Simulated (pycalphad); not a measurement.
All values are pycalphad results on the COST 507 light-alloy database (1999) (1 atm), not direct measurements. The database dates from 1999; later assessments differ in places, in temperatures and in the compounds included.

Molar enthalpy of Li-13.63Al (wt.%) in equilibrium (SER reference):

```json
[
 {"T (°C)": "327", "H (kJ/mol)": "10.48", "phases": "LIQUID"},
 {"T (°C)": "307", "H (kJ/mol)": "9.89", "phases": "LIQUID"},
 {"T (°C)": "287", "H (kJ/mol)": "9.30", "phases": "LIQUID"},
 {"T (°C)": "277", "H (kJ/mol)": "9.00", "phases": "LIQUID"},
 {"T (°C)": "267", "H (kJ/mol)": "8.70", "phases": "LIQUID"},
 {"T (°C)": "247", "H (kJ/mol)": "7.95", "phases": "LIQUID + AL4LI9"},
 {"T (°C)": "227", "H (kJ/mol)": "7.10", "phases": "LIQUID + AL4LI9"},
 {"T (°C)": "207", "H (kJ/mol)": "6.30", "phases": "LIQUID + AL4LI9"},
 {"T (°C)": "187", "H (kJ/mol)": "5.55", "phases": "LIQUID + AL4LI9"},
 {"T (°C)": "167", "H (kJ/mol)": "2.00", "phases": "BCC_A2 + AL4LI9"},
 {"T (°C)": "157", "H (kJ/mol)": "1.71", "phases": "BCC_A2 + AL4LI9"},
 {"T (°C)": "147", "H (kJ/mol)": "1.42", "phases": "BCC_A2 + AL4LI9"},
 {"T (°C)": "127", "H (kJ/mol)": "0.86", "phases": "BCC_A2 + AL4LI9"},
 {"T (°C)": "107", "H (kJ/mol)": "0.31", "phases": "BCC_A2 + AL4LI9"},
 {"T (°C)": "87", "H (kJ/mol)": "-0.22", "phases": "BCC_A2 + AL4LI9"},
 {"T (°C)": "67", "H (kJ/mol)": "-0.75", "phases": "BCC_A2 + AL4LI9"},
 {"T (°C)": "47", "H (kJ/mol)": "-1.26", "phases": "BCC_A2 + AL4LI9"},
 {"T (°C)": "27", "H (kJ/mol)": "-1.76", "phases": "BCC_A2 + AL4LI9"}
]
```

Cooling from 267 °C to 167 °C, across the freezing range, releases 6.7 kJ/mol, or 868 J/g. The slope is 30 J/(mol K) in the liquid and 29 J/(mol K) just below the solidus, where it includes any heat of precipitation. Liquidus 257 °C, solidus 175 °C. Changes were sought between steps of 10 K, so a narrower field can be missed.

Database names, with the compositions (at.%) that they take in these runs: AL4LI9: Li 69 Al 31. BCC_A2 is bcc.
